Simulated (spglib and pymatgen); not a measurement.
A powder of Cs$_{3}$CoF$_{6}$ is cubic.

Simulated powder pattern, Cu Kα, λ = 1.54184 Å (kinematic, ideal powder, no thermal factors, no anomalous dispersion; the 18 strongest lines at most, above 1 %, up to 2θ = 90°):

| 2θ (°) | I/Imax (%) |
|---|---|
| 27.26 | 100 |
| 32.09 | 4.0 |
| 33.55 | 5.8 |
| 38.94 | 31 |
| 42.59 | 4.5 |
| 48.19 | 37 |
| 51.31 | 1.5 |
| 56.25 | 18 |
| 63.61 | 21 |
| 67.11 | 1.0 |
| 70.52 | 5.4 |
| 77.15 | 22 |
| 79.59 | 1.4 |
| 83.61 | 2.7 |
| 89.99 | 11 |

Task: Assign Miller indices and find the cell.

Result: With 1/d² = (h² + k² + l²)/a², the values of sin²θ stand in the ratios 8 : 11 : 12 : 16 : 19 : 24 : 27 : 32 : 40 : 44 : 48 : 56 : 59 : 64 : 72. Centring F, a = 9.252 Å, b = 9.252 Å, c = 9.252 Å, α = 90.00°, β = 90.00°, γ = 90.00°. Lines: 27.26° (220), 32.09° (311), 33.55° (222), 38.94° (400), 42.59° (331), 48.19° (422), 51.31° (333)+(511), 56.25° (440), 63.61° (620), 67.11° (622), 70.52° (444), 77.15° (642), 79.59° (731)+(553), 83.61° (800), 89.99° (822)+(660). The structure behind the pattern has space group Fm-3m (No. 225); the lines alone need not fix it.

Structure: Materials Project mp-1206497, relaxed with DFT. By spglib and pymatgen, symprec 0.01 Å.
